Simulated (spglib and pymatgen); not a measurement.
Space group Imma (No. 74); a = 4.782 Å, b = 7.740 Å, c = 9.224 Å, α = β = γ = 90.00°

```csv
atom,site,symmetry,x,y,z
La,4e,mm2,0.0000,0.2500,0.5595
In,8h,m..,0.0000,0.0532,0.1598
```

All In atoms are moved by 0.15 Å along [110], the rest is kept.

**Question.** Give the symmetry of the changed crystal and its independent sites.

**Answer.** Monoclinic, point group m (order 2, from 8), Pearson symbol mS12. (No energy is implied.) Sites in one of the equivalent settings:

Space group Cc (No. 9); a = 9.099 Å, b = 9.224 Å, c = 4.782 Å, α = 90.00°, β = 121.71°, γ = 90.00°

```json
[
 {"atom": "La", "site": "4a", "symmetry": "1", "x": "0.0000", "y": "0.1905", "z": "0.7500"},
 {"atom": "In", "site": "4a", "symmetry": "1", "x": "0.1803", "y": "0.4098", "z": "0.4468"},
 {"atom": "In", "site": "4a", "symmetry": "1", "x": "0.2867", "y": "0.0902", "z": "0.5532"}
]
```

Coordinates from mp-22282 of the Materials Project (computed, not measured). Analysis: spglib and pymatgen, 0.01 Å.
